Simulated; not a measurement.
Spin states of [CH3Cl2Si]+, started from a rough xTB geometry. Each multiplicity (1, 3) was relaxed separately from this start (or a copy with other small noise):

```xyz
7

C     -0.8975    -0.2267    -0.0285
Si     0.9377     0.1971     0.0081
Cl     2.2947    -1.1810    -0.0198
Cl     1.4493     2.0882     0.0195
H     -1.3411     0.0758     0.9462
H     -1.0711    -1.2935    -0.1303
H     -1.3719     0.3401    -0.7952
```

Charge 1. Energies are electronic, without zero-point terms. Only these multiplicities were tried. The multiplicity alone is fixed; the spatial state is the one that the search reached.

Problem. Give the order of the spin states from PBE0/def2-TZVP (unrestricted).

Solution. Singlet < triplet. The singlet lies lowest; the triplet follows 78.4 kcal/mol above it.

| state | ΔE (kcal/mol) | <S²> | point group | bonding | Hessian |
|---|---|---|---|---|---|
| singlet | 0.0 | 0.00 | C1 | same bonds, tetrahedral | very flat minimum (lowest mode 5i cm⁻¹; its symmetry is not resolved) |
| triplet | 78.4 | 2.01 | Cs | same bonds, four-coordinate with largest angles of 118° and 117° | minimum |

- singlet: distances C1–Si2 1.814 Å, C1–H5 1.097 Å, C1–H6 1.091 Å, C1–H7 1.095 Å; angles at C1 108, 108, 109, 110, 111, 111°.
- triplet: distances C1–Si2 2.209 Å, C1–H5 1.086 Å, C1–H6 1.091 Å, C1–H7 1.090 Å; angles at C1 94, 95, 108, 117, 117, 118°.
